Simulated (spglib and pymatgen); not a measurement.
## Yb₂(NiB₂)₃: a form to analyse

The cell below is in an arbitrary setting: basis, origin, orientation and order of atoms are not standard.

```yaml
crystal:
  lattice:
    - [3.83997, -4.28737, 3.47112]
    - [3.83997, 4.28737, -3.47112]
    - [3.83997, 4.28737, 0.00000]
  atoms:
    - { symbol: B, position: [0.98959, 0.76701, 0.72630] }
    - { symbol: B, position: [0.28993, 0.06735, 0.12562] }
    - { symbol: B, position: [0.46883, 0.24625, 0.72630] }
    - { symbol: B, position: [0.76917, 0.54659, 0.12562] }
    - { symbol: B, position: [0.76633, 0.54375, 0.42596] }
    - { symbol: B, position: [0.99243, 0.76985, 0.42596] }
    - { symbol: Ni, position: [0.60625, 0.88367, 0.92596] }
    - { symbol: Ni, position: [0.37938, 0.15680, 0.42596] }
    - { symbol: Ni, position: [0.15251, 0.42993, 0.92596] }
    - { symbol: Yb, position: [0.10661, 0.38403, 0.47150] }
    - { symbol: Yb, position: [0.65215, 0.92957, 0.38042] }
```

Q: What is the symmetry of this crystal? Give space group, standard cell and sites.

A: Orthorhombic, point group mmm, Pearson symbol oS22; the primitive cell holds 11 atoms. Sites, in one of the equivalent choices of origin:

Space group Cmmm (No. 65); a = 7.6799 Å, b = 8.5747 Å, c = 3.4711 Å, α = 90.00°, β = 90.00°, γ = 90.00°

| atom | site | symmetry | x | y | z |
|---|---|---|---|---|---|
| Yb | 4i | m2m | 0.0000 | 0.2728 | 0.0000 |
| Ni | 4g | 2mm | 0.2269 | 0.0000 | 0.0000 |
| Ni | 2d | mmm | 0.5000 | 0.5000 | 0.5000 |
| B | 4h | 2mm | 0.1130 | 0.5000 | 0.5000 |
| B | 8q | ..m | 0.2396 | 0.1502 | 0.5000 |

The structure is the DFT-relaxed one (GGA, GGA+U or r2SCAN) of Materials Project entry mp-14344. Analysis: spglib and pymatgen, 0.01 Å.
